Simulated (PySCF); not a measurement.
Al2(mu-Cl)2(H)4 (Al₂Cl₂H₄), SMILES [AlH2][Cl].[AlH2][Cl] (of the two monomers; the molecule is their bridged dimer), neutral, multiplicity 1.

Geometry: PBE0-D3(BJ)/def2-SVP. The isomer is the one that the SMILES or the coordinates give; other isomers of the formula were not compared.

Computed with PySCF with M06-2X/def2-TZVP.

Gas-phase values at a fixed geometry.

| Item | Value |
|---|---|
| total energy | -1407.77587 hartree |
| point group | D2h |
| highest occupied level | -9.59 eV |
| lowest empty level | -0.30 eV |
| orbital gap | 9.29 eV |
| dipole moment | 0.00 D |
| quadrupole, principal values (traceless, Buckingham form, about the centre of nuclear charge) | -5.73, 0.96, 4.77 D·Å |
| mean static polarisability | 76.4 bohr³ (11.33 Å³) |
| polarisability, principal values | 68.8, 73.5, 86.9 bohr³ |
